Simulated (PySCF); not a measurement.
Gas-phase reaction: 2 NH2 + 3 Si2H6 → 2 H2SiNH + 4 SiH4

Energies from PySCF, thermal terms from the rigid-rotor harmonic-oscillator model, ideal gas at 1 bar. † marks an energy on the PBE0/def2-TZVP geometry and frequencies; other levels use their own. 6-31G* has spherical d functions here. Open shells (unrestricted): NH2 (multiplicity 2); the rest are closed-shell singlets. B3LYP is the form with VWN-RPA correlation. H2SiNH: computed as isolated molecules; such fragments, hydroxides, amides, oligomers or adducts are transient or little studied in the gas.

B3LYP/6-31G* gives ΔH°(298 K) = -115 kJ.

### Question
What do ωB97M-V/def2-TZVP†, PBE/def2-SVP, PBE0/def2-SVP† give?

### Answer
ωB97M-V/def2-TZVP†: -144 kJ; PBE/def2-SVP: -116 kJ; PBE0/def2-SVP†: -62 kJ. For scale, ΔH°(298 K) is -115 kJ at this level, -144 kJ at ωB97M-V/def2-TZVP†, and runs from -186 to 65 kJ over the 19 levels computed († marks an energy on the PBE0/def2-TZVP geometry).
